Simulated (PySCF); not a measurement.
Gas-phase reaction: Al2F6 + N2 + 3 H2 → 2 AlF3.NH3

Method: PySCF energies plus ideal-gas RRHO corrections (1 bar). † marks an energy on the PBE0/def2-TZVP geometry and frequencies; other levels use their own. CCSD(T) freezes the core. 6-31G* has spherical d functions here. All species are closed-shell singlets. Adducts (AlF3.NH3) have no counterpoise correction, and HF, PBE, BLYP, B3LYP and PBE0 lack dispersion. AlF3.NH3: computed as isolated molecules; such fragments, hydroxides, amides, oligomers or adducts are transient or little studied in the gas. CCSD(T) isn't extrapolated to the basis-set limit. Warning, point group unlike the PBE0 one: AlF3.NH3 (PBE/def2-SVP).

PBE0/def2-SVP† gives ΔH°(298 K) = -262 kJ.

Question: What do CCSD(T)/def2-SVP†, PBE/def2-SVP, HF/6-31G* give?

Answer: CCSD(T)/def2-SVP†: -168 kJ; PBE/def2-SVP: -224 kJ; HF/6-31G*: -141 kJ. For scale, ΔH°(298 K) is -262 kJ at this level, -221 kJ at ωB97M-V/def2-TZVP†, and runs from -345 to -141 kJ over the 18 levels computed.
